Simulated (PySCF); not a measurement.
ClH3OSi, SMILES O[SiH2]Cl. Atoms are numbered in the order given.

```xyz
6

Si    -0.0679    -0.7310    -0.1746
O      1.5272    -0.7180    -0.5310
Cl    -0.7220     1.1304     0.4118
H     -0.7599    -1.1041    -1.4201
H     -0.3811    -1.6452     0.9465
H      2.1491    -0.4890     0.1653
```

The structure is a stationary point at r2SCAN-D4/def2-TZVP. Other conformers were not sampled.

Method: TDDFT-PBE0/def2-SVPD (PySCF).

Vertical excitations. Isolated molecule, no solvent.

Computed UV-visible absorptions:
```csv
state,energy (eV),λ (nm),f,main pairs
S1,7.48,166,0.001,HOMO→LUMO 95 %
S2,7.86,158,0.017,HOMO→LUMO+1 95 %
S3,8.04,154,0.034,"HOMO−1→LUMO 72 %, HOMO−2→LUMO 20 %"
S4,8.32,149,0.014,"HOMO−2→LUMO 68 %, HOMO−1→LUMO 20 %"
S5,8.43,147,0.046,HOMO−1→LUMO+1 88 %
S6,8.58,144,0.015,HOMO→LUMO+2 96 %
S7,8.89,139,0.044,"HOMO−2→LUMO+1 64 %, HOMO−3→LUMO 21 %"
S8,8.96,138,0.029,"HOMO−3→LUMO 72 %, HOMO−2→LUMO+1 20 %"
S9,9.13,136,0.019,HOMO−1→LUMO+2 85 %
S10,9.15,135,0.051,HOMO→LUMO+3 85 %
T1,7.17,173,0,HOMO→LUMO 84 %
T2,7.41,167,0,HOMO→LUMO+1 95 %
T3,7.66,162,0,HOMO−1→LUMO 76 %
T4,7.93,156,0,"HOMO−1→LUMO+1 47 %, HOMO−2→LUMO 31 %, HOMO−1→LUMO 12 %"
```
Triplets are in the Tamm–Dancoff approximation, which puts them higher than full response would, so one can lie above its singlet here.
